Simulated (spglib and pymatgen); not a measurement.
Simulated powder pattern, Co Kα, λ = 1.79026 Å (kinematic, ideal powder, no thermal factors, no anomalous dispersion; the 14 strongest lines at most, above 1 %, up to 2θ = 90°):

```
2θ (°)  I/Imax (%)
------  ----------
21.78           27
21.96           62
26.12           16
27.29           19
29.60          100
32.92           19
35.48           25
41.61           30
41.81           49
43.49           25
43.78           17
49.45           13
50.71           12
54.53           22
```

Pick the candidate that matches the pattern.
A) HoTiClO3, C2/m (No. 12), a = 9.8230 Å, b = 3.9078 Å, c = 9.9036 Å, α = γ = 90.00°, β = 106.88°
B) HoH2ClO2, P2₁/m (No. 11), a = 6.1830 Å, b = 3.6187 Å, c = 6.6381 Å, α = γ = 90.00°, β = 106.93°
C) EuTiClO3, C2/m (No. 12), a = 9.8630 Å, b = 3.9286 Å, c = 10.2977 Å, α = γ = 90.00°, β = 106.51°
D) GdTiClO3, C2/m (No. 12), a = 9.7646 Å, b = 3.9187 Å, c = 10.0002 Å, α = γ = 90.00°, β = 106.77°

A, HoTiClO3, C2/m (No. 12), a = 9.8230 Å, b = 3.9078 Å, c = 9.9036 Å, α = γ = 90.00°, β = 106.88°

Other candidates: EuTiClO3, DFT-relaxed, Materials Project mp-555860; GdTiClO3, DFT-relaxed, Materials Project mp-1212518; HoH2ClO2, DFT-relaxed, Materials Project mp-976713.

The structure is the DFT-relaxed one (GGA, GGA+U or r2SCAN) of Materials Project entry mp-1212080. By spglib and pymatgen, symprec 0.01 Å.
